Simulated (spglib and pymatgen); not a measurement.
Space group Cmcm (No. 63); a = 8.0147 Å, b = 12.6162 Å, c = 5.5201 Å, α = β = γ = 90.00°

```
atom  site  symmetry       x       y       z
----  ----  --------  ------  ------  ------
Mg      8g       ..m  0.1921  0.4096  0.2500
V       4c       m2m  0.0000  0.6987  0.2500
Bi      4c       m2m  0.0000  0.0895  0.2500
O       8g       ..m  0.3252  0.2770  0.2500
O       8f       m..  0.0000  0.3822  0.0106
O       8e       2..  0.1714  0.0000  0.0000
```

Question: List the spots of the zero-order Laue zone for the beam along [211].

Answer: one of each Friedel pair, out to 0.78 1/Å (kinematic intensities, thin crystal, no double diffraction; above 0.5 % of the strongest):

```
hkl      g (1/Å)  d (Å)  I (%)
-------  -------  -----  -----
1 -3 1     0.324  3.087    100
0 2 -2     0.395  2.529    6.7
2 -4 0     0.403  2.478     28
2 -2 -2    0.468  2.138    2.0
3 -5 -1    0.574  1.741    3.3
1 -5 3     0.684  1.462    1.1
3 -7 1     0.693  1.442    8.1
3 -3 -3    0.701  1.426    2.4
2 0 -4     0.766  1.305    9.7
4 -6 -2    0.779  1.284    2.8
```

Structure: Materials Project mp-23111, relaxed with DFT. Worked out with spglib and pymatgen to 0.01 Å.
